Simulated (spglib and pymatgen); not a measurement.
```
BaSrBiSbO6
1.0
    3.05741     1.76520     4.88116
   -3.05741     1.76520     4.88116
    0.00000    -3.53039     4.88116
Ba Sr Sb Bi O
1 1 1 1 6
Cartesian
  0.00000   0.00000  10.97910
  0.00000   0.00000   3.81097
  0.00000   0.00000   7.32965
  0.00000   0.00000   0.01054
  1.63452  -0.36365   8.47155
 -0.50233   1.59736   8.47155
 -1.13219  -1.23371   8.47155
 -1.56472   0.47978   6.11673
  0.36686  -1.59498   6.11673
  1.19786   1.11520   6.11673
```

### Question
Compute the reciprocal basis b1, b2, b3 (a_i·b_j = 2π δ_ij).

### Answer
rows in 1/Å:
```
 1.0275   0.5932   0.4291
-1.0275   0.5932   0.4291
 0.0000  -1.1865   0.4291
```

Zone volume 1.569 Å⁻³.

### Question
How many irreducible k-points remain of a Γ-centred 6×6×6 mesh, with time reversal?

### Answer
40 of 216.

### Question
Which high-symmetry points and path would a band plot use?

### Answer
Several could match; the one computed here: the path of Hinuma et al. (seekpath, lattice type hR1): Γ–T, T–H_2, H_0–L, L–Γ, Γ–S_0, S_2–F, F–Γ.

```csv
point,k1,k2,k3
Γ,0.0000,0.0000,0.0000
T,0.5000,0.5000,0.5000
H_2,0.7461,0.2539,0.5000
H_0,0.5000,-0.2539,0.2539
L,0.5000,0.0000,0.0000
S_0,0.3769,-0.3769,0.0000
S_2,0.6231,0.0000,0.3769
F,0.5000,0.0000,0.5000
```

Coordinates from mp-1227677 of the Materials Project (computed, not measured). (spglib and pymatgen; tolerance 0.01 Å.)
